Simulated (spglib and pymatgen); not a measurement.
Film: TbGePt, Pnma (No. 62), a = 7.0495 Å, b = 4.3694 Å, c = 7.5753 Å, α = β = γ = 90.00°.

Substrate: Si, Fd-3m, origin choice 1 (No. 227), a = b = c = 5.4437 Å, α = β = γ = 90.00°; face (001).

Question: How well do low-index faces of TbGePt match Si (001)? Give a small common cell within about 3 % in length and 1 % in angle.

Answer: This is not unique; one that fits is lattice matching after Zur and McGill, cells up to 250 Å², about 3 % in length and 1 % in angle, strain as put on the film; geometry alone, chemistry at the interface ignored.

```
film face  film meshes  substrate meshes  area (Å²)  side 1 (Å)  side 2 (Å)  angle (°)  strain 1 (%)  strain 2 (%)
---------  -----------  ----------------  ---------  ----------  ----------  ---------  ------------  ------------
(100)                6                14      207.4        7.70       26.94       90.0          +1.6          +2.8
(010)             none                 –          –           –           –          –             –             –
(001)             none                 –          –           –           –          –             –             –
(110)             none                 –          –           –           –          –             –             –
```

Si: Coordinates from mp-149 of the Materials Project (computed, not measured).

Coordinates from mp-22324 of the Materials Project (computed, not measured). By spglib and pymatgen, symprec 0.01 Å.
